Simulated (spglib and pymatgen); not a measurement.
Space group P-1 (No. 2); a = 6.563 Å, b = 6.691 Å, c = 10.297 Å, α = 94.04°, β = 92.94°, γ = 98.92°

| atom | site | symmetry | x | y | z |
|---|---|---|---|---|---|
| Tb | 2i | 1 | 0.1282 | 0.5488 | 0.1729 |
| Tb | 2i | 1 | 0.1815 | 0.1112 | 0.3687 |
| Tb | 2i | 1 | 0.2710 | 0.6363 | 0.5213 |
| Tb | 2i | 1 | 0.3701 | 0.1451 | 0.7237 |
| Tb | 2i | 1 | 0.5307 | 0.2677 | 0.0758 |
| Tb | 1a | -1 | 0.0000 | 0.0000 | 0.0000 |
| O | 2i | 1 | 0.4705 | 0.5909 | 0.1284 |
| O | 2i | 1 | 0.8779 | 0.3360 | 0.0380 |
| O | 2i | 1 | 0.5401 | 0.1831 | 0.2958 |
| O | 2i | 1 | 0.0351 | 0.4272 | 0.3699 |
| O | 2i | 1 | 0.3312 | 0.0343 | 0.9303 |
| O | 2i | 1 | 0.8477 | 0.0573 | 0.4316 |
| O | 2i | 1 | 0.2064 | 0.2195 | 0.1612 |
| O | 2i | 1 | 0.2873 | 0.7992 | 0.3311 |
| O | 2i | 1 | 0.0409 | 0.1670 | 0.7994 |
| O | 2i | 1 | 0.3715 | 0.3240 | 0.5381 |

List the strongest reflections for Cu Kα radiation (λ = 1.54184 Å).

Simulated powder pattern, Cu Kα, λ = 1.54184 Å (kinematic, ideal powder, no thermal factors, no anomalous dispersion; the 30 strongest lines at most, above 1 %, up to 2θ = 90°):

```json
[
 {"2θ (°)": "28.36", "I/Imax (%)": "100", "hkl": "(112)"},
 {"2θ (°)": "28.37", "I/Imax (%)": "99", "hkl": "(1 -2 0)"},
 {"2θ (°)": "28.40", "I/Imax (%)": "100", "hkl": "(-2 0 1)"},
 {"2θ (°)": "28.45", "I/Imax (%)": "99", "hkl": "(0 -1 3)"},
 {"2θ (°)": "31.82", "I/Imax (%)": "45", "hkl": "(-1 1 3)"},
 {"2θ (°)": "32.77", "I/Imax (%)": "45", "hkl": "(1 2 -1)"},
 {"2θ (°)": "34.09", "I/Imax (%)": "40", "hkl": "(2 -1 2)"},
 {"2θ (°)": "46.24", "I/Imax (%)": "33", "hkl": "(032)"},
 {"2θ (°)": "46.40", "I/Imax (%)": "33", "hkl": "(2 1 -4)"},
 {"2θ (°)": "47.30", "I/Imax (%)": "31", "hkl": "(-3 2 1)+(-2 3 1)"},
 {"2θ (°)": "47.35", "I/Imax (%)": "31", "hkl": "(105)"},
 {"2θ (°)": "47.96", "I/Imax (%)": "30", "hkl": "(311)"},
 {"2θ (°)": "48.05", "I/Imax (%)": "29", "hkl": "(1 -3 3)"},
 {"2θ (°)": "54.55", "I/Imax (%)": "13", "hkl": "(-2 3 3)"},
 {"2θ (°)": "54.57", "I/Imax (%)": "13", "hkl": "(025)"},
 {"2θ (°)": "54.64", "I/Imax (%)": "13", "hkl": "(-3 1 4)"},
 {"2θ (°)": "54.69", "I/Imax (%)": "13", "hkl": "(-1 0 6)"},
 {"2θ (°)": "55.77", "I/Imax (%)": "14", "hkl": "(231)"},
 {"2θ (°)": "55.82", "I/Imax (%)": "13", "hkl": "(0 -4 1)"},
 {"2θ (°)": "55.86", "I/Imax (%)": "14", "hkl": "(3 2 -2)"},
 {"2θ (°)": "55.93", "I/Imax (%)": "13", "hkl": "(1 3 -4)"},
 {"2θ (°)": "57.56", "I/Imax (%)": "24", "hkl": "(304)+(4 -1 1)"},
 {"2θ (°)": "57.59", "I/Imax (%)": "12", "hkl": "(3 -3 2)"},
 {"2θ (°)": "57.66", "I/Imax (%)": "12", "hkl": "(2 -2 5)"},
 {"2θ (°)": "58.67", "I/Imax (%)": "8.0", "hkl": "(224)"},
 {"2θ (°)": "58.70", "I/Imax (%)": "7.8", "hkl": "(2 -4 0)"},
 {"2θ (°)": "58.76", "I/Imax (%)": "7.9", "hkl": "(-4 0 2)"},
 {"2θ (°)": "66.50", "I/Imax (%)": "8.4", "hkl": "(-2 2 6)+(017)"},
 {"2θ (°)": "68.68", "I/Imax (%)": "8.6", "hkl": "(2 4 -2)"},
 {"2θ (°)": "76.36", "I/Imax (%)": "8.5", "hkl": "(217)+(-5 2 2)"}
]
```

Coordinates from mp-556069 of the Materials Project (computed, not measured). By spglib and pymatgen, symprec 0.01 Å.
